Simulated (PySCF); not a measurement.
PySCF input file for HMoO, SMILES [OH][Mo] (connectivity only; charge and spin as stated), neutral, multiplicity 6, PBE0-D3(BJ)/def2-TZVPD. The structure is a stationary point at PBE0-D3(BJ)/def2-TZVPD. The multiplicity is an assumed one; other spin states were not compared. The def2 effective core potentials stand for the cores of Mo; spin–orbit coupling is left out.

```python
import numpy as np
from pyscf import gto, scf, dft, df
from pyscf.hessian import thermo

mol = gto.M(
    atom='''
    Mo    0.00444634   -0.34835269    0.00000000
    O    -0.11156515    1.56926832    0.00000000
    H     0.70577477    2.07666650    0.00000000
    ''',
    basis='def2-TZVPD',
    ecp={'Mo': 'def2-tzvp'},
    charge=0,
    spin=5,
    max_memory=1600,
    verbose=3,
)
mf = dft.UKS(mol, xc='pbe0').density_fit(auxbasis='def2-universal-jkfit')
mf.disp = 'd3bj'
mf.grids.level = 3
mf.conv_tol = 1e-11
mf.max_cycle = 100
mf.kernel()
fine, coarse = mf.grids, dft.Grids(mol).set(level=1).build(with_non0tab=True)
for _ in range(3):  # follow internal instabilities
    mf.grids = coarse
    mo, _, stable, _ = mf.stability(return_status=True, nroots=4)
    mf.grids = fine
    if stable:
        break
    mf.kernel(mf.make_rdm1(mo, mf.mo_occ))

# [left out here: the lines that compute and print the analytic Hessian (its translational invariance restored by hand, since the grid's response is missing), thermochemistry and intensities]
```

Output:

```

WARN: HOMO -0.378371767498464 >= LUMO -0.423998096310759

converged SCF energy = -143.92309238372  <S^2> = 8.7611809  2S+1 = 6.0037258
<class 'pyscf.df.df_jk.DFUKS'> wavefunction is stable in the internal stability analysis

WARN: DFTD3 does not support analytical Hessian, using finite difference


WARN: Mole.unit (angstrom) is changed to Bohr

Mode                                 0                   1                   2
Irrep
Freq [cm^-1]                      640.8335            698.0747           3851.0484
Reduced mass [au]                  14.7976              1.0733              1.0662
Force const [Dyne/A]                3.5804              0.3082              9.3167
Char temp [K]                     922.0167           1004.3740           5540.8013
Normal mode                   x     y     z       x     y     z       x     y     z
       0  Mo                -0.00  0.04  0.00    0.00  0.01  0.00   -0.00 -0.00  0.00
       1   O                 0.02 -0.23  0.00   -0.06  0.01  0.00   -0.05 -0.03  0.00
       2   H                -0.07 -0.09 -0.00    0.49 -0.83 -0.00    0.81  0.52 -0.00
temperature 298.1500 [K]
pressure 101325.00 [Pa]
Rotational constants [GHz] 768.49101 9.17394 9.06572
Symmetry number 1
Zero-point energy (ZPE) 0.01182 [Eh]   31042.834 [J/mol]
                           tot       elec      trans        rot        vib
Entropy [J/mol/K]       265.657     14.898    167.700     80.161      2.899
Cv [J/mol/K]             32.389      0.000     12.472     12.472      7.445
Cp [J/mol/K]             40.703      0.000     20.786     12.472      7.445
Internal energy [J/mol]                      3718.434   3718.434  31705.159
Internal energy [Eh]   -143.90818  -143.92309
Enthalpy [J/mol]                             6197.391   3718.434  31705.159
Enthalpy [Eh]          -143.90724
Gibbs free energy [J/mol]                  -43802.242 -20181.627  30840.813
Gibbs free energy [Eh] -143.93741
mode   freq/cm-1   IR/(km/mol)
   1      640.83       185.406
   2      698.07        89.761
   3     3851.05        81.094
max |gradient| / (hartree/bohr): 1.5639787359988975e-05
APT charges: [ 0.6768 -0.9109  0.234 ]
```

The calculation finished and met its thresholds.
